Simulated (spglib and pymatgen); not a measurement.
Space group P6₃cm (No. 185); a = b = 5.8575 Å, c = 11.1823 Å, α = β = 90.00°, γ = 120.00°

| atom | site | symmetry | x | y | z |
|---|---|---|---|---|---|
| Sc | 2a | 3.m | 0.0000 | 0.0000 | 0.2753 |
| Sc | 4b | 3.. | 0.3333 | 0.6667 | 0.2302 |
| Mn | 6c | ..m | 0.3332 | 0.3332 | 0.5001 |
| O | 4b | 3.. | 0.3333 | 0.6667 | 0.0255 |
| O | 2a | 3.m | 0.0000 | 0.0000 | 0.4694 |
| O | 6c | ..m | 0.3652 | 0.3652 | 0.3331 |
| O | 6c | ..m | 0.3025 | 0.3025 | 0.6682 |

What layers does a cut along (001) meet, and what is the surface unit cell?

Surface mesh 5.857 Å × 5.857 Å, angle 120.0°, area 29.71 Å². The stacking repeats (up to a lateral shift) every 11.182 Å. Layers (atoms within 0.1 Å grouped), per mesh:

| layer | height (Å) | atoms | gap to next (Å) |
|---|---|---|---|
| 1 | 0.00 | O3 | 0.69 |
| 2 | 0.69 | Sc2 | 0.50 |
| 3 | 1.20 | Sc | 0.65 |
| 4 | 1.84 | O3 | 1.52 |
| 5 | 3.37 | O | 0.34 |
| 6 | 3.71 | Mn3 | 0.28 |
| 7 | 4.00 | O2 | 1.59 |
| 8 | 5.59 | O3 | 0.69 |
| 9 | 6.29 | Sc2 | 0.50 |
| 10 | 6.79 | Sc | 0.65 |
| 11 | 7.44 | O3 | 1.52 |
| 12 | 8.96 | O | 0.34 |
| 13 | 9.30 | Mn3 | 0.28 |
| 14 | 9.59 | O2 | 1.59 |

Coordinates from mp-18954 of the Materials Project (computed, not measured). Analysis: spglib and pymatgen, 0.01 Å.
